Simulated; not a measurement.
# Straining HfS2 (1T monolayer): density functionals against G0W0, part 2 of 5

Aim: how the gap of HfS2 (1T monolayer) follows strain, by a semilocal functional, a hybrid and G0W0.

A semilocal functional, HSE06 and G0W0, plane waves, PAW. Known limits of the many-body steps: not at the basis limit; coarse mesh for a sheet; no spin-orbit coupling; bindings not settled in the k mesh.

So far. Step 4 (Unstrained: G0W0): The gap on the mesh goes from 1.31 eV to 2.50 eV, a correction of +1.19 eV. Between the two edge states, bare exchange in place of the xc potential would open the gap by 6.66 eV, and correlation takes back 5.47 eV. Step 5 (Unstrained: excitons): The lowest singlet stands at 2.536 eV, 0.832 eV under the least direct gap on its mesh.

## 6. Unstrained: PBE+SOC

The many-body steps leave out spin-orbit coupling, so its effect is taken from a two-component run, with twice the bands.

This step: DFT, PBE with spin-orbit coupling, plane waves, PAW; PAW set soft_1.

File input.yaml:

```yaml
crystal:
  lattice:
    - [3.6557486414, 0.0, 0.0]
    - [-1.8278743207, 3.1659711933, 0.0]
    - [0.0, 0.0, 29.0]
  atoms:
    - { symbol: Hf, position: [0.0, 0.0, 0.5] }
    - { symbol: S, position: [0.3333333333, 0.6666666667, 0.5497995919] }
    - { symbol: S, position: [0.6666666667, 0.3333333333, 0.4502004081] }
  periodic: [true, true, false]
kpoints:
  mp_grid: { grid: [6, 6, 1] }
  band_path:
    path: [[0.0, 0.0, 0.0], [0.5, 0.0, 0.0], [0.3333333333, 0.3333333333, 0.0]]
    npoints: 1
hamiltonian:
  xc: pbe
  pseudopotentials: { kind: paw_fr, paw: { folder: soft_1 } }
scf:
  occupations: { method: fermi_dirac, width: 0.02 }
  n_extra_bands: 10
magnetization:
  noncollinear: true
  spin_orbit: true
output:
  eigenvalues: true
  forces: true
  stress: true
```

On the command line:

```console
$ dft run input.yaml --threads 2 --pin off --max-ram 73728MiB --backend cuda --events-out ev --progress --plain --runs-dir out --devices 1 --max-vram 13GiB
```

Numbers of over 12 decimals in the logs are rounded to 6 here.

Output:

```text
[...]
GPUs: using 1 of 1 available (devices: 1).
[...]
non-collinear run that drives no moment, with spin-orbit: no starting moment large enough to seed its density (crystal.atoms[].spin), no starting occupations that ask for one, no magnetisation constraint and no magnetic field, so the semilocal B_xc is pinned to zero
[...]
k-point 1: bands = [... 34 lower, -7.0003, -7.0003, -6.8206, -6.8206, -4.4556, -4.4556, -3.6018, -3.6018, ... 6 higher]
  k-point 2: bands = [... 34 lower, -7.4662, -7.4662, -7.2051, -7.2051, -4.9188, -4.9188, -2.7441, -2.7441, ... 6 higher]
  k-point 6: bands = [... 34 lower, -8.2033, -8.2033, -8.1117, -8.1117, -3.6451, -3.6451, -2.8948, -2.8948, ... 6 higher]
[key lines of the parts left out:]
SCF converged after 9 iterations
Magnetization: |M| = 0.0000 μB,  M = (+0.0000, +0.0000, +0.0000) μB
Free energy (F): -17549.692163 eV
Fermi energy:    -5.726464 eV
P = ½ c Tr σ = -0.1029 N/m
```

It took 6.7 s on 1 × NVIDIA H100 80GB HBM3 (shared by 6 runs) with 2 threads of AMD EPYC 7R13 (Zen 3), shared host; peak memory 1.1 GiB.

This step gave:

```yaml
gap: 1.252 eV
valence_top_at: Γ
conduction_bottom_at: M
least_direct_gap: 1.977 eV
ionisation_potential_top_face: 6.342 eV
electron_affinity_top_face: 5.089 eV
```

The gap stands −0.06 eV against PBE.

## 7. Unstrained: HSE06

HSE06 mixes in a quarter of exact exchange at short range. Exchange couples all pairs of k points, which makes a full band path dear, so levels are read on the mesh and at chosen points.

This step: DFT, HSE06, plane waves, PAW; PAW set soft_1.

input.yaml, the sections that differ from step 6:

```yaml
hamiltonian:
  xc: hse06
  pseudopotentials: { kind: paw, paw: { folder: soft_1 } }
scf:
  occupations: { method: fixed }
  n_extra_bands: 5
output:
  eigenvalues: true
  write_density: true
  write_potential: true
  elf: true
  volumetric_format: npy
# crystal, kpoints: as in step 6
# magnetization: removed
```

Output:

```text
[...]
GPUs: using 1 of 1 available (devices: 1).
[...]
davidson cushion auto → on  (no smearing: the cushion is to keep the highest requested band from converging to the state above it; pin scf.eigensolver.cushion to override)
[...]
GPU FFT provider: cuFFT
GPU libraries: cuBLAS 13.8.2, cuFFT 12.4.0, cuSOLVER 12.3.4
Crystal: 3 atoms, lattice volume = 335.646 Å³
Basis set: ecut = 420 eV, 6433 PW (Γ)
[...]
k-point 0: bands = [... 15 lower, -9.9386, -7.9416, -7.0656, -7.0656, -4.0299, -4.0299, -3.1890, -0.8265, ... 1 higher]
  k-point 1: bands = [... 15 lower, -9.7873, -8.6330, -7.6564, -7.5410, -4.1789, -3.2242, -2.6623, -1.1885, ... 1 higher]
  k-point 2: bands = [... 15 lower, -9.7366, -9.6429, -8.2094, -7.9711, -4.7016, -2.2249, -1.9729, -0.3467, ... 1 higher]
  k-point 6: bands = [... 15 lower, -10.7777, -9.0596, -9.0596, -9.0253, -3.2558, -2.3424, -2.3424, -0.0816, ... 1 higher]
  the weakly bound empty levels are not read free of the cell's end (exact_exchange)
[key lines of the parts left out:]
Free energy (F): -17532.680922 eV
Fermi energy:    -7.065559 eV
```

Run time: 16 s. Hardware: 1 × NVIDIA H100 80GB HBM3 (shared by 6 runs) with 2 threads; peak memory 1.3 GiB; 16 s of CPU time.

This step gave:

| Property | Result |
| --- | --- |
| gap | 2.165 eV |
| valence top at | Γ |
| conduction bottom at | M |
| least direct gap | 3.036 eV |
| ionisation potential (top face) | 7.066 eV |
| electron affinity (top face) | 4.900 eV |

The gap stands +0.85 eV against PBE.

## 8. Biaxial in xy +4.0 %: relaxing the ions

This step: DFT, PBE, plane waves, PAW; PAW set soft_1.

The cell differs from the one that the last finished run ended in (a 3.656 → 3.802 Å, b 3.656 → 3.802 Å).

File input.yaml:

```yaml
crystal:
  lattice:
    - [3.8019785871, 0.0, 0.0]
    - [-1.9009892935, 3.292610041, 0.0]
    - [0.0, 0.0, 29.0]
  atoms:
    - { symbol: Hf, position: [0.0, 0.0, 0.5] }
    - { symbol: S, position: [0.3333333333, 0.6666666667, 0.5497995919] }
    - { symbol: S, position: [0.6666666667, 0.3333333333, 0.4502004081] }
  periodic: [true, true, false]
kpoints:
  mp_grid: { grid: [6, 6, 1] }
hamiltonian:
  xc: pbe
  pseudopotentials: { kind: paw, paw: { folder: soft_1 } }
scf:
  occupations: { method: fermi_dirac, width: 0.02 }
relax:
  f_tol: 0.01
```

Output:

```text
GPUs: using 1 of 1 available (devices: 1).
[...]
GPU FFT provider: cuFFT
GPU libraries: cuBLAS 13.8.2, cuFFT 12.4.0, cuSOLVER 12.3.4
Crystal: 3 atoms, lattice volume = 363.035 Å³
Basis set: ecut = 420 eV, 7093 PW (Γ), exchange–correlation on 54×54×400 points (8 copies of the dense FFT grid, shifted against one another)
Bands: 23, of which v1, the nominal top of the filled ones, is band 19 counted from 1 (18 counted from 0)
[...]
max |Σ_I F_I| component: 9.25e-18 eV/Å
--- Relaxed structure (5 steps of the walk, 4 accepted, 0 SCFs on fresh bases) ---
  F+E_penalty+E_count = -17530.93757051 eV   max|allowed force component| = 3.622e-3 eV/Å
  cell:  # Å, volume = 363.0346 Å³
    - [3.801979, -2.886746398053622e-11, 0.0]
    - [-1.900989, 3.292610, 0.0]
    - [0.0, 0.0, 29.0]
  atoms:
    - { symbol: Hf, position: [0, 0, 0.5] }
    - { symbol: S, position: [0.333333, 0.666667, 0.547404] }
    - { symbol: S, position: [0.666667, 0.333333, 0.452596] }
[key lines of the parts left out:]
SCF converged after 2 iterations
Free energy (F): -17530.937571 eV
Fermi energy:    -5.786330 eV
```

Wall time 7.3 s (1 × NVIDIA H100 80GB HBM3 (shared by 6 runs) with 2 threads); peak memory 0.98 GiB.

Relaxation path:

```
step  energy less that of the first step (eV)  largest force component (eV/Å)
   1                                   0.0000                          0.6723
   2                                   0.0895                          1.1916
   3                                  -0.0460                          0.0917
   4                                  -0.0469                          0.0037
   5                                  -0.0469                          0.0036
```

Relaxation step 2 was tried and not accepted.

The run keeps the 12 symmetry operations that it works with, so distortions that break them were not tested.

The atoms that moved most (Å):

```
atom     dx     dy      dz  length
  S2  0.000  0.000  -0.069   0.069
  S3  0.000  0.000   0.069   0.069
```

The relaxed structure:

```xyz
3
Lattice="3.8020 0.0000 0.0000 -1.9010 3.2926 0.0000 0.0000 0.0000 29.0000" Properties=species:S:1:pos:R:3
Hf    0.0000    0.0000   14.5000
S     0.0000    2.1951   15.8747
S     1.9010    1.0975   13.1253
```

## 9. Biaxial in xy +4.0 %: PBE

File input.yaml:

```yaml
crystal:
  lattice:
    - [3.8019785871, 0.0, 0.0]
    - [-1.9009892935, 3.2926100411, 0.0]
    - [0.0, 0.0, 29.0]
  atoms:
    - { symbol: Hf, position: [0.0, 0.0, 0.5] }
    - { symbol: S, position: [0.3333333333, 0.6666666667, 0.5474036133] }
    - { symbol: S, position: [0.6666666667, 0.3333333333, 0.4525963867] }
  periodic: [true, true, false]
kpoints:
  mp_grid: { grid: [6, 6, 1] }
  band_path:
    path: [[0.0, 0.0, 0.0], [0.5, 0.0, 0.0], [0.3333333333, 0.3333333333, 0.0]]
    npoints: 1
hamiltonian:
  xc: pbe
  pseudopotentials: { kind: paw, paw: { folder: soft_1 } }
scf:
  occupations: { method: fermi_dirac, width: 0.02 }
  n_extra_bands: 5
output:
  eigenvalues: true
  forces: true
  stress: true
```

Output:

```text
[...]
GPUs: using 1 of 1 available (devices: 1).
[...]
GPU FFT provider: cuFFT
GPU libraries: cuBLAS 13.8.2, cuFFT 12.4.0, cuSOLVER 12.3.4
Crystal: 3 atoms, lattice volume = 363.035 Å³
Basis set: ecut = 420 eV, 7093 PW (Γ), exchange–correlation on 54×54×400 points (8 copies of the dense FFT grid, shifted against one another)
[...]
k-point 0: bands = [... 15 lower, -9.2628, -7.0639, -6.6512, -6.6512, -4.5284, -4.5284, -3.6422, -1.2226, ... 1 higher]
  k-point 1: bands = [... 15 lower, -9.1066, -7.9374, -7.1651, -6.7460, -4.5367, -3.8494, -3.1346, -1.7111, ... 1 higher]
  k-point 2: bands = [... 15 lower, -8.8721, -8.6344, -7.6678, -7.0798, -4.8091, -3.0956, -2.8068, -1.1203, ... 1 higher]
  k-point 6: bands = [... 15 lower, -9.6868, -8.0515, -8.0515, -8.0464, -4.0488, -2.9920, -2.9920, -0.8632, ... 1 higher]
[key lines of the parts left out:]
SCF converged after 10 iterations
Free energy (F): -17530.937570 eV
Fermi energy:    -5.786056 eV
P = ½ c Tr σ = -3.1998 N/m
```

It took 5 s on 1 × NVIDIA H100 80GB HBM3 (shared by 6 runs) with 2 threads; peak memory 1 GiB.

This step gave:

* gap: 1.738 eV
* valence top at: Γ
* conduction bottom at: M
* least direct gap: 2.123 eV
* ionisation potential (top face): 6.651 eV
* electron affinity (top face): 4.913 eV

The gap is indirect, with the least direct gap 0.38 eV higher.

## 10. Biaxial in xy +4.0 %: G0W0

This step: G0W0 on PBE, plane waves, PAW; PAW set soft_1.

input.yaml, the sections that differ from step 9:

```yaml
kpoints:
  mp_grid: { grid: [6, 6, 1] }
scf:
  occupations: { method: fixed }
gw:
  n_empty_bands: 446
  ecut_chi: 70.0
  qp_bands: [v2, c2]
  qp_kpoints: band_edges
  screening: { model: contour_deformation }
# crystal, hamiltonian: as in step 9
# output: removed
```

Output:

```text
GPUs: using 1 of 1 available (devices: 1).
[...]
GPU FFT provider: cuFFT
GPU libraries: cuBLAS 13.8.2, cuFFT 12.4.0, cuSOLVER 12.3.4
Crystal: 3 atoms, lattice volume = 363.035 Å³
Basis set: ecut = 420 eV, 7093 PW (Γ)
Bands: 23, of which v1, the nominal top of the filled ones, is band 19 counted from 1 (18 counted from 0)
Symmetry: 12 space group operations
[...]
k-points: 7 of 36
[...]
1    21     -3.8493   -10.9558    -4.4816   -16.2565  0.7259    -3.0025    -3.0302  root
[...]
6    18     -8.0514   -18.1661     2.5449   -15.0281  0.6870    -8.6569    -8.6445  root
     6    19     -8.0462   -17.9237     2.6123   -14.5842  0.7098    -8.7959    -8.7734  root
     6    20     -4.0486   -10.0272    -4.6453   -15.4768  0.7333    -3.2196    -3.2443  root
     6    21     -2.9918   -11.0321    -4.8768   -16.7475  0.7090    -2.1205    -2.1533  root
[key lines of the parts left out:]
SCF converged after 9 iterations
Free energy (F): -17530.937624 eV
Fermi energy:    -6.651016 eV
```

Wall time 16 s (1 × NVIDIA H100 80GB HBM3 (shared by 6 runs) with 2 threads); peak memory 1.9 GiB; 19 s of CPU time.

Numbers from this step:

- bands summed: 465
- plane waves in the screening matrix: 513
- G0W0 gap on the mesh: 3.044 eV
- k of the valence top: 0, 0, 0
- k of the conduction bottom: 0, -0.5, 0
- starting gap on the mesh: 1.738 eV
- least direct G0W0 gap on the computed points: 3.519 eV

The gap on the mesh goes from 1.74 eV to 3.04 eV, a correction of +1.31 eV. Between the two edge states, bare exchange in place of the xc potential would open the gap by 6.91 eV, and correlation takes back 5.61 eV.

## 11. Biaxial in xy +4.0 %: excitons

This step: Bethe-Salpeter equation with static RPA screening on PBE, plane waves, PAW; PAW set soft_1.

input.yaml, the sections that differ from step 10:

```yaml
kpoints:
  mp_grid: { grid: [9, 9, 1] }
gw:
  n_empty_bands: 170
  ecut_chi: 90
  qp_bands: [v1, c1]
  qp_kpoints: []
  bse:
    transition_bands: [v3, c3]
    qp_source: scissors
    spin: singlet
    broadening: 0.05
    e_max: 6
    de: 0.05
    n_excitons: 12
    scissors: 1.396
# crystal, hamiltonian, scf: as in step 10
```

Output:

```text
GPUs: using 1 of 1 available (devices: 1).
[...]
GPU FFT provider: cuFFT
GPU libraries: cuBLAS 13.8.2, cuFFT 12.4.0, cuSOLVER 12.3.4
Crystal: 3 atoms, lattice volume = 363.035 Å³
Basis set: ecut = 420 eV, 7093 PW (Γ)
Bands: 23, of which v1, the nominal top of the filled ones, is band 19 counted from 1 (18 counted from 0)
Symmetry: 12 space group operations
[...]
k-points: 12 of 81
[...]
k-point 2: bands = [... 15 lower, -9.0154, -8.4421, -7.3875, -6.7342, -4.6300, -3.5373, -2.9432, -1.7399]
  k-point 11: bands = [... 15 lower, -9.6885, -8.0532, -8.0532, -8.0486, -4.0469, -2.9914, -2.9914, -0.8625]
--- G₀W₀: static screening alone, 81 q-points, 170 empty bands' worth ---
[...]
no quasiparticle row is asked (gw.qp_kpoints: []): no self-energy is formed
[...]
direct gap over the transition bands E_g = 3.5002 eV
[...]
solver: dense (729 poles)
[...]
[key lines of the parts left out:]
SCF converged after 9 iterations
Free energy (F): -17530.942947 eV
Fermi energy:    -6.654073 eV
```

Wall time 22 s (1 × NVIDIA H100 80GB HBM3 (shared by 6 runs) with 2 threads); peak memory 2.3 GiB; 32 s of CPU time.

This step gave:

* lowest singlet exciton: 2.479 eV
* binding of the lowest state below the direct gap: 1.021 eV
* first strong exciton (over a fiftieth of the strongest listed): 2.479 eV
* direct gap of the transition levels: 3.500 eV
* transitions in the window: 729

The lowest singlet stands at 2.479 eV, 1.021 eV under the least direct gap on its mesh.

## 12. Biaxial in xy +4.0 %: PBE+SOC

This step: DFT, PBE with spin-orbit coupling, plane waves, PAW; PAW set soft_1.

File input.yaml:

```yaml
crystal:
  lattice:
    - [3.8019785871, 0.0, 0.0]
    - [-1.9009892935, 3.2926100411, 0.0]
    - [0.0, 0.0, 29.0]
  atoms:
    - { symbol: Hf, position: [0.0, 0.0, 0.5] }
    - { symbol: S, position: [0.3333333333, 0.6666666667, 0.5474036133] }
    - { symbol: S, position: [0.6666666667, 0.3333333333, 0.4525963867] }
  periodic: [true, true, false]
kpoints:
  mp_grid: { grid: [6, 6, 1] }
  band_path:
    path: [[0.0, 0.0, 0.0], [0.5, 0.0, 0.0], [0.3333333333, 0.3333333333, 0.0]]
    npoints: 1
hamiltonian:
  xc: pbe
  pseudopotentials: { kind: paw_fr, paw: { folder: soft_1 } }
scf:
  occupations: { method: fermi_dirac, width: 0.02 }
  n_extra_bands: 10
magnetization:
  noncollinear: true
  spin_orbit: true
output:
  eigenvalues: true
  forces: true
  stress: true
```

Output:

```text
[...]
GPUs: using 1 of 1 available (devices: 1).
[...]
GPU FFT provider: cuFFT
GPU libraries: cuBLAS 13.8.2, cuFFT 12.4.0, cuSOLVER 12.3.4
Crystal: 3 atoms, lattice volume = 363.035 Å³
Basis set: ecut = 420 eV, 7093 PW (Γ), exchange–correlation on 54×54×400 points (8 copies of the dense FFT grid, shifted against one another)
[...]
k-point 1: bands = [... 34 lower, -7.1691, -7.1691, -6.7388, -6.7388, -4.5363, -4.5363, -3.8606, -3.8606, ... 6 higher]
  k-point 2: bands = [... 34 lower, -7.6738, -7.6738, -7.0724, -7.0724, -4.8058, -4.8058, -3.1345, -3.1345, ... 6 higher]
  k-point 6: bands = [... 34 lower, -8.0564, -8.0564, -8.0141, -8.0141, -4.0523, -4.0523, -3.1030, -3.1030, ... 6 higher]
[key lines of the parts left out:]
SCF converged after 9 iterations
Magnetization: |M| = 0.0000 μB,  M = (+0.0000, +0.0000, +0.0000) μB
Free energy (F): -17549.587961 eV
Fermi energy:    -5.756298 eV
P = ½ c Tr σ = -3.2746 N/m
```

Elapsed: 5.8 s, on 1 × NVIDIA H100 80GB HBM3 (shared by 6 runs) with 2 threads; peak memory 1.1 GiB.

Numbers from this step:

```yaml
gap: 1.668 eV
valence_top_at: Γ
conduction_bottom_at: M
least_direct_gap: 2.024 eV
ionisation_potential_top_face: 6.579 eV
electron_affinity_top_face: 4.911 eV
```

The gap stands −0.07 eV against PBE.

## 13. Biaxial in xy +4.0 %: HSE06

This step: DFT, HSE06, plane waves, PAW; PAW set soft_1.

input.yaml, the sections that differ from step 12:

```yaml
hamiltonian:
  xc: hse06
  pseudopotentials: { kind: paw, paw: { folder: soft_1 } }
scf:
  occupations: { method: fixed }
  n_extra_bands: 5
output:
  eigenvalues: true
# crystal, kpoints: as in step 12
# magnetization: removed
```

Output:

```text
[...]
GPUs: using 1 of 1 available (devices: 1).
[...]
GPU FFT provider: cuFFT
GPU libraries: cuBLAS 13.8.2, cuFFT 12.4.0, cuSOLVER 12.3.4
Crystal: 3 atoms, lattice volume = 363.035 Å³
Basis set: ecut = 420 eV, 7093 PW (Γ)
Bands: 24, of which v1, the nominal top of the filled ones, is band 19 counted from 1 (18 counted from 0)
Symmetry: 12 space group operations
[...]
k-points: 7 of 36
[...]
k-point 0: bands = [... 15 lower, -10.2104, -7.7641, -7.3278, -7.3278, -4.2188, -4.2188, -3.2297, -0.9547, ... 1 higher]
  k-point 1: bands = [... 15 lower, -10.0470, -8.6893, -7.8589, -7.4294, -4.2511, -3.4932, -2.7055, -1.3849, ... 1 higher]
  k-point 2: bands = [... 15 lower, -9.7941, -9.4957, -8.4493, -7.7989, -4.5638, -2.6274, -2.3261, -0.7464, ... 1 higher]
  k-point 6: bands = [... 15 lower, -10.6768, -8.9127, -8.8809, -8.8809, -3.6775, -2.5464, -2.5464, -0.4381, ... 1 higher]
  the weakly bound empty levels are not read free of the cell's end (exact_exchange)
[key lines of the parts left out:]
Free energy (F): -17532.567691 eV
Fermi energy:    -7.327827 eV
```

It took 14 s on 1 × NVIDIA H100 80GB HBM3 (shared by 6 runs) with 2 threads; peak memory 1.3 GiB.

This step gave:

```
gap                             : 2.639 eV
valence top at                  : Γ
conduction bottom at            : M
least direct gap                : 3.109 eV
ionisation potential (top face) : 7.328 eV
electron affinity (top face)    : 4.689 eV
```

The gap stands +0.90 eV against PBE.

[end of part 2 of 5]

[Paths, hosts, dates, memory and timing lines, banners, echoed tables and standing remarks are left out of the program output.]

[Logs are printed without paths, hosts, clocks, repeated set-up lines and the standing remarks that a program may print on its own settings, such as how far it seeks lower states.]

[Runs of the session that timed out or met a known fault of the program may be left out.]

[Cells called generated may have been cut or substituted from an entry of the Crystallography Open Database or the Materials Project.]

[Hosts, paths, dates, database ids (printed as entryN), source tags and the programs' standing remarks are cut or masked in the printed files.]
